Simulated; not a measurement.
# N on Cu(111): change of the work function, part 3 of 3

Wanted: Δφ(θ) for N/Cu(111), starting from the fcc site.

Plane-wave DFT, PBE, built-in PAW.

So far, work function, upper face (eV): step 2 (the clean slab) 4.79; step 3 (17 atoms, coverage 0.25 ML, cell 2x2) 5.84.

## Step 4: Adsorbate added, k-mesh 12×12×1, coverage 1 ML

System of this step: Cu4N (N/Cu(111)). The cell holds 5 atoms: 4 Cu and 1 N. Cell: a = 2.553 Å, b = 2.553 Å, c = 25.736 Å, α = 90.0°, β = 90.0°, γ = 60.0°. Vacuum lies along c.

Another coverage, to see how the dipoles act on each other as their distance changes.

File input.yaml:

```yaml
crystal:
  lattice:
    - [2.5526554801, 0.0, 0.0]
    - [1.27632774, 2.2106644929, 0.0]
    - [0.0, 0.0, 25.7358912478]
  atoms:
    - { symbol: Cu, position: [0.0, 0.0, 0.3497061716] }
    - { symbol: Cu, position: [0.3333333333, 0.3333333333, 0.4306916891] }
    - { symbol: Cu, position: [0.6666666667, 0.6666666667, 0.5116772066] }
    - { symbol: Cu, position: [0.0, 0.0, 0.5926627242] }
    - { symbol: "N", position: [0.3333333333, 0.3333333333, 0.6502938284] }
kpoints:
  mp_grid: { grid: [12, 12, 1] }
hamiltonian:
  xc: pbe
scf:
  occupations: { method: fermi_dirac, width: 0.1 }
  convergence: { dr2_threshold: 1.0e-08 }
efield:
  axis: 3
  dipole_correction: true
  ramp_position: 0.97
  ramp_width: 0.06
relax:
  f_tol: 0.02
  max_steps: 60
  constraints: [{ sites: [0, 1] }]
output:
  write_potential: true
  write_density: true
  volumetric_format: npy
```

Started as:

```console
dft run input.yaml --threads 4 --pin off --max-ram 6144MiB --backend cpu --events-out ev --progress --plain --runs-dir out
```

Numbers of over 12 decimals in the logs are rounded to 6 here.

The log of the run:

```text
[...]
Crystal: 5 atoms, lattice volume = 145.229 Å³
Basis set: ecut = 420 eV, 2913 PW (Γ), exchange–correlation on 36×36×360 points (8 copies of the dense FFT grid, shifted against one another)
Bands: 49, of which v1, the nominal top of the filled ones, is band 41 counted from 1 (40 counted from 0)
Symmetry: 6 space group operations
[...]
k-points: 19 of 144 (time reversal used)
[...]
SCF iter   1: F=—  HF=-26880.676106 eV  |F-HF|=—  |Δ(HF+E_count)|=         —  Δρ=2.44e-2  dr2=1.29e1  ethr=1.77e-3  p=-0.054 e·Å  D=-6.68e-2 V/Å  ΔV_dip=1.72 eV  dr2_dipole=5.58e0  V_vac-E_F(+/−)=6.97/5.25 eV  ⟨swp⟩=9.6  Hψ=4353  notcnv=0  defer=12
[...]
SCF iter  14: F=-26880.476785 eV  HF=-26880.476785 eV  |F-HF|=1.79e-9  |Δ(HF+E_count)|=   1.03e-7  Δρ=1.87e-6  dr2=7.40e-9  ethr=1.23e-11  p=-0.085 e·Å  D=-1.06e-1 V/Å  ΔV_dip=2.74 eV  dr2_dipole=1.19e-9  V_vac-E_F(+/−)=7.60/4.87 eV  ⟨swp⟩=9.4  Hψ=6313  notcnv=0
SCF 1 converged in 14 iterations: F = -26880.476785 eV  dr2 = 7.40e-9
[...]
relax step   1: F+E_penalty+E_count = -26880.47678518 eV  Δ(F+E_penalty+E_count) = +0.000e0 eV  max|allowed force component| = 1.669e0 eV/Å  Δτ_max = 0.0000 Å  (14 SCF iters, accepted)
[...]
SCF iter  13: F=-26880.566863 eV  HF=-26880.566863 eV  |F-HF|=2.94e-8  |Δ(HF+E_count)|=   1.74e-8  Δρ=9.99e-7  dr2=2.67e-9  ethr=1.23e-11  p=-0.085 e·Å  D=-1.06e-1 V/Å  ΔV_dip=2.73 eV  dr2_dipole=3.76e-10  V_vac-E_F(+/−)=7.59/4.87 eV  ⟨swp⟩=9.9  Hψ=6314  notcnv=0
SCF 2 converged in 13 iterations: F = -26880.566863 eV  dr2 = 2.67e-9
relax step   2: F+E_penalty+E_count = -26880.56686289 eV  Δ(F+E_penalty+E_count) = -9.008e-2 eV  max|allowed force component| = 1.415e0 eV/Å  Δτ_max = 0.0368 Å  (13 SCF iters, accepted)
SCF iter   1: F=—  HF=-26881.046292 eV  |F-HF|=—  |Δ(HF+E_count)|=         —  Δρ=5.10e-2  dr2=3.56e0  ethr=3.10e-3  p=-0.085 e·Å  D=-1.06e-1 V/Å  ΔV_dip=2.73 eV  dr2_dipole=9.07e-3  V_vac-E_F(+/−)=7.57/4.85 eV  ⟨swp⟩=5.8  Hψ=2728  notcnv=0  defer=8
[...]
SCF iter  15: F=-26880.672491 eV  HF=-26880.672491 eV  |F-HF|=1.28e-8  |Δ(HF+E_count)|=   3.94e-8  Δρ=2.01e-6  dr2=4.28e-9  ethr=1.23e-11  p=-0.081 e·Å  D=-1.01e-1 V/Å  ΔV_dip=2.60 eV  dr2_dipole=2.17e-11  V_vac-E_F(+/−)=7.46/4.86 eV  ⟨swp⟩=10.1  Hψ=6637  notcnv=0
SCF 3 converged in 15 iterations: F = -26880.672491 eV  dr2 = 4.28e-9
relax step   3: F+E_penalty+E_count = -26880.67249105 eV  Δ(F+E_penalty+E_count) = -1.056e-1 eV  max|allowed force component| = 1.037e0 eV/Å  Δτ_max = 0.1948 Å  (15 SCF iters, accepted)
[...]
relax step   4: F+E_penalty+E_count = -26880.71882417 eV  Δ(F+E_penalty+E_count) = -4.633e-2 eV  max|allowed force component| = 1.717e-1 eV/Å  Δτ_max = 0.0985 Å  (14 SCF iters, accepted)
SCF iter   1: F=—  HF=-26880.724239 eV  |F-HF|=—  |Δ(HF+E_count)|=         —  Δρ=3.93e-3  dr2=5.86e-2  ethr=1.09e-3  p=-0.083 e·Å  D=-1.04e-1 V/Å  ΔV_dip=2.67 eV  dr2_dipole=1.71e-2  V_vac-E_F(+/−)=7.54/4.88 eV  ⟨swp⟩=2.9  Hψ=1440  notcnv=0  defer=28
[...]
SCF iter  12: F=-26880.721452 eV  HF=-26880.721452 eV  |F-HF|=1.98e-9  |Δ(HF+E_count)|=   9.63e-9  Δρ=1.84e-6  dr2=7.66e-9  ethr=1.23e-11  p=-0.083 e·Å  D=-1.03e-1 V/Å  ΔV_dip=2.66 eV  dr2_dipole=1.27e-9  V_vac-E_F(+/−)=7.52/4.86 eV  ⟨swp⟩=8.2  Hψ=6316  notcnv=0
SCF 5 converged in 12 iterations: F = -26880.721452 eV  dr2 = 7.66e-9
relax step   5: F+E_penalty+E_count = -26880.72145160 eV  Δ(F+E_penalty+E_count) = -2.627e-3 eV  max|allowed force component| = 9.418e-3 eV/Å  Δτ_max = 0.0286 Å  (12 SCF iters, accepted)
[...]
SCF converged after 12 iterations
Free energy (F): -26880.721452 eV
[...]
Internal energy: -26880.620738 eV  (E = F + TS)
E sigma→0 (E₀):  -26880.671095 eV
Entropy (-TS):   -0.100714 eV (-20.143 meV/atom)
Fermi energy:    2.001044 eV
Dipole field:    D = -0.103254 V/Å  (p = -0.082871 e·Å, saw-weighted, corrected)
Work function:   Φ+ = 7.5224 eV   Φ− = 4.8650 eV
[...]
--- Forces (eV/Å), atoms counted from 1 ---
  atom   1  Cu     0.00000000    -0.00000000    -0.02906655
  atom   2  Cu     0.00000000    -0.00000000     0.02275410
  atom   3  Cu     0.00000000     0.00000000     0.00941773
  atom   4  Cu    -0.00000000     0.00000000    -0.00721270
  atom   5  N      0.00000000    -0.00000000     0.00412337
  max |Σ_I F_I| component: 1.59e-5 eV/Å
--- Band table (eV; the first three rows and the last of 19) ---
  k-point 0: bands = [... 37 lower, 0.1033, 0.4283, 0.4283, 0.4574, 1.4400, 3.9254, 3.9254, 6.3154, ... 4 higher]
  k-point 1: bands = [... 37 lower, 0.1042, 0.2467, 0.4293, 0.7190, 1.9530, 3.5475, 3.8560, 6.4882, ... 4 higher]
  k-point 2: bands = [... 37 lower, 0.1007, 0.3443, 0.4310, 1.2159, 2.6402, 3.0303, 3.6659, 6.9902, ... 4 higher]
  k-point 18: bands = [... 37 lower, 0.3599, 0.7598, 2.1844, 5.3744, 5.7363, 5.9952, 6.6388, 7.1392, ... 4 higher]
--- Relaxed structure (5 steps of the walk, 5 accepted, 0 SCFs on fresh bases) ---
  F+E_penalty+E_count = -26880.72145160 eV   max|allowed force component| = 9.418e-3 eV/Å
  atoms:
[...]
- { symbol: Cu, position: [0.333333, 0.333333, 0.4306916891] }
    - { symbol: Cu, position: [0.666667, 0.666667, 0.511896] }
[...]
- { symbol: N, position: [0.333333, 0.333333, 0.644008] }
```

Elapsed: 8.4 s, on 4 threads of AMD EPYC 9R45, shared host; peak memory 0.56 GiB.

Relaxation path:

```
step  energy less that of the first step (eV)  largest force component (eV/Å)
   1                                   0.0000                          1.6689
   2                                  -0.0901                          1.4147
   3                                  -0.1957                          1.0373
   4                                  -0.2420                          0.1717
   5                                  -0.2447                          0.0094
```

The run keeps the 6 symmetry operations that it works with, so distortions that break them were not tested.

The atoms that moved most (Å):

```
atom     dx     dy      dz  length
  N5  0.000  0.000  -0.162   0.162
 Cu4  0.000  0.000   0.109   0.109
 Cu3  0.000  0.000   0.006   0.006
```

The relaxed structure:

```xyz
5
Lattice="2.5527 0.0000 0.0000 1.2763 2.2107 0.0000 0.0000 0.0000 25.7359" Properties=species:S:1:pos:R:3
Cu    0.0000    0.0000    9.0000
Cu    1.2763    0.7369   11.0842
Cu    2.5527    1.4738   13.1741
Cu    0.0000    0.0000   15.3613
N     1.2763    0.7369   16.5741
```

This step gave:

| Property | Result |
| --- | --- |
| energy at zero smearing | -26880.6711 eV |
| work function, upper face | 7.522 eV |
| work function, lower face | 4.865 eV |
| dipole along the normal | -0.08287 e·Å |
| step between the vacuum levels | 2.657 eV |

Running mean over 2.084 Å of the planar mean; the ramp of the sawtooth is left out. The electron's electrostatic potential energy less the Fermi level by z:

```
z (Å)  electron's electrostatic potential energy less the Fermi level (eV)
  3.5                                                                 4.86
  4.0                                                                 4.86
  4.5                                                                 4.86
  5.0                                                                 4.86
  5.5                                                                 4.85
  6.0                                                                 4.81
  6.5                                                                 4.68
  7.0                                                                 4.19
  7.5                                                                 2.08
  8.0                                                                -2.66
  8.5                                                                -7.00
  9.0                                                                -8.46
  9.5                                                                -8.66
 10.0                                                                -8.73
 10.5                                                                -8.78
 11.0                                                                -8.80
 11.5                                                                -8.76
 12.0                                                                -8.72
 12.5                                                                -8.73
 13.0                                                                -8.77
 13.5                                                                -8.64
 14.0                                                                -8.24
 14.5                                                                -8.50
 15.0                                                                -9.63
 15.5                                                                -11.9
 16.0                                                                -12.1
 16.5                                                                -7.02
 17.0                                                                -1.82
 17.5                                                                 2.31
 18.0                                                                 6.12
 18.5                                                                 7.30
 19.0                                                                 7.49
 19.5                                                                 7.52
 20.0                                                                 7.52
 20.5                                                                 7.52
 21.0                                                                 7.52
 21.5                                                                 7.52
 22.0                                                                 7.52
 22.5                                                                 7.52
```

The relaxation took 5 steps and lowered the energy by 0.24 eV; the largest force on the free atoms ends at 0.0094 eV/Å.

The covered face has 7.52 eV, +2.74 eV against the clean one; the bare back face has moved by +0.08 eV, a measure of how thin the slab is.

## Step 5: Work function against coverage

This step: plane-wave DFT, PBE, built-in PAW; work function against coverage.

The runs are now put side by side.

This step gave:

* work function of the clean face: 4.786 eV
* largest change of the work function: 2.737 eV

Work function of the covered face against coverage:

```
coverage (adsorbates/nm²)  work function of the covered face (eV)
                     0.00                                    4.79
                     4.43                                    5.84
                    17.72                                    7.52
```

The dipole per adsorbate comes from the change of the cell's dipole. Coverage, by row:

```
coverage (1/nm²)  coverage (ML)  work function (eV)  change (eV)  dipole per adsorbate, positive end outwards (debye)  mean height of the added atoms over the highest substrate atom (Å)
            4.43           0.25               5.839        1.053                                               -0.591                                                               1.018
           17.72              1               7.522        2.737                                               -0.398                                                               1.213
```

## Step 6: Results

```yaml
work_function_of_the_clean_face: 4.79 eV
work_function_at_0p25_ml: 5.84 eV
work_function_at_1_ml: 7.52 eV
dipole_per_adsorbate_at_0p25_ml_positive_end_outwards: -0.59 D
```

N raises the work function of Cu(111) at the lowest coverage, by 1.05 eV: the adsorbate layer has its negative end outwards. The slab has 4 layers, at the tabulated experimental lattice constant, one starting site was run, and quantum-size effects of a slab this thin can reach one or two tenths of an eV.

[Logs are printed without paths, hosts, clocks, repeated set-up lines and the standing remarks that a program may print on its own settings, such as how far it seeks lower states.]

[Hosts, paths, dates, database ids (printed as entryN), source tags and the programs' standing remarks are cut or masked in the printed files.]

[Maps of the electrostatic potential energy from the program leave out the sawtooth potential of an applied field or a dipole correction, so their vacuum need not be flat; planar profiles and work functions include it.]
